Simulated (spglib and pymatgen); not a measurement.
CeAl structure problem

This cell was written in a non-standard basis with a shifted origin.

```
CeAl
1.0
    9.41345     0.00000     0.00000
    4.70672     3.76896     0.00000
    0.00000     0.00000     5.38486
Al Ce
4 4
Direct
  0.42241   0.14624   0.90661
  0.77663   0.43780   0.40661
  0.09952   0.79202   0.65661
  0.09952   0.79202   0.15661
  0.61085   0.15046   0.40661
  0.58819   0.43358   0.90661
  0.96929   0.43358   0.90661
  0.22975   0.15046   0.40661
```

Q: Reduce this cell to its standard setting and name the space group.

A: Orthorhombic, point group mmm, Pearson symbol oS16; the primitive cell holds 8 atoms. Sites, in one of the equivalent choices of origin:

Space group Cmcm (No. 63); a = 9.4134 Å, b = 7.5379 Å, c = 5.3849 Å, α = 90.00°, β = 90.00°, γ = 90.00°

```tsv
atom	site	symmetry	x	y	z
Ce	8g	..m	0.1905	0.1792	0.2500
Al	4c	m2m	0.0000	0.1771	0.7500
Al	4b	2/m..	0.0000	0.5000	0.0000
```

Structure: Materials Project mp-20439, relaxed with DFT. (spglib and pymatgen; tolerance 0.01 Å.)
